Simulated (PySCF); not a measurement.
## Computed properties of Be3, SMILES [Be]1[Be][Be]1

Be3, SMILES [Be]1[Be][Be]1. Geometry: B3LYP-D3(BJ)/def2-TZVPD. Other conformers were not sampled. All values are computed for the isolated molecule unless a solvent is named; none is compared with measurement here.

**Structure.** The optimised structure has D3h symmetry. All 3 harmonic modes at B3LYP-D3(BJ)/def2-TZVPD (PySCF) are real, so it is a minimum. With heavy atoms numbered as in [Be:1]1[Be:2][Be:3]1, the shortest bond between them is Be2–Be3 at 2.187 Å and the longest Be1–Be3 at 2.187 Å.

**Vibrations.** The strongest infrared lines (harmonic, unscaled, degenerate partners summed) lie at 442 cm⁻¹ (2 km/mol, Be 100 %). The softest mode is at 442 cm⁻¹ and the zero-point energy is 2.0 kcal/mol.

**Electronic structure.** PBE0/def2-TZVPD (PySCF) places the frontier levels at -5.58 and -2.98 eV, a gap of 2.60 eV, and gives a dipole moment of 0.00 D and a mean polarisability of 127.3 bohr³. PBE/def2-TZVPD (PySCF) at the same geometry gives -4.91 and -3.81 eV, so its gap is 1.50 eV narrower. An orbital gap is neither the optical nor the fundamental gap.

**Excitations.** TDA-M06-2X/def2-TZVPD (PySCF) has S1 at 1.32 eV (937 nm, f = 0.000, dark); the most intense of the 10 singlets computed lies at 4.77 eV (f = 1.09). Strengths of degenerate partners are summed. T1 (TDA) is at 0.72 eV, 0.60 eV under S1. TDA-PBE/def2-TZVPD (PySCF) puts S1 at 1.42 eV.
